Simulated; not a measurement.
Vertical singlet–triplet gap (eV) of eight boron compounds: PBE beside PBE0, computed with an electronic-structure code for isolated molecules in the bases named; differences from unrounded values. The eight are the first of their class met in an unordered collection, after screening for sound electronic states; none was chosen by its value. Functionals give these values as differences of separate SCF runs (ΔSCF), EOM-CCSD as a root; each molecule has one DFT geometry for both levels.

```json
[
 {"molecule": "C₂H₃BF₂O, SMILES OB(F)/C=C/F", "basis": "def2-TZVPD", "PBE0": "4.00", "PBE": "4.11", "difference": "0.11"},
 {"molecule": "C₂H₃BF₂O, SMILES FB1OC[C@H]1F", "basis": "def2-TZVPD", "PBE0": "5.97", "PBE": "5.50", "difference": "-0.47"},
 {"molecule": "C₂H₄BFO₂, SMILES FB1COCO1", "basis": "def2-TZVPD", "PBE0": "6.74", "PBE": "6.15", "difference": "-0.59"},
 {"molecule": "C₂H₇BN₂O, SMILES N(=C\\C)/B(O)N", "basis": "def2-SVPD", "PBE0": "3.88", "PBE": "3.88", "difference": "0.00"},
 {"molecule": "hydroxymethyl(methoxy)borinic acid (C2H7BO3), SMILES OB(OC)CO", "basis": "def2-SVPD", "PBE0": "6.32", "PBE": "5.85", "difference": "-0.47"},
 {"molecule": "C₃H₅BO₂, SMILES OB1C=COC1", "basis": "def2-TZVPD", "PBE0": "3.75", "PBE": "3.76", "difference": "0.01"},
 {"molecule": "C2H3BF2O, SMILES CC(=O)B(F)F", "basis": "def2-TZVPD", "PBE0": "2.33", "PBE": "2.29", "difference": "-0.04"},
 {"molecule": "BH₃OSe₂, SMILES OB([SeH])[SeH]", "basis": "def2-SVPD", "PBE0": "4.80", "PBE": "4.39", "difference": "-0.40"}
]
```

PBE lies below PBE0 in 5 and above it in 2 of the eight; the mean signed difference is -0.23 and the largest -0.59 eV.
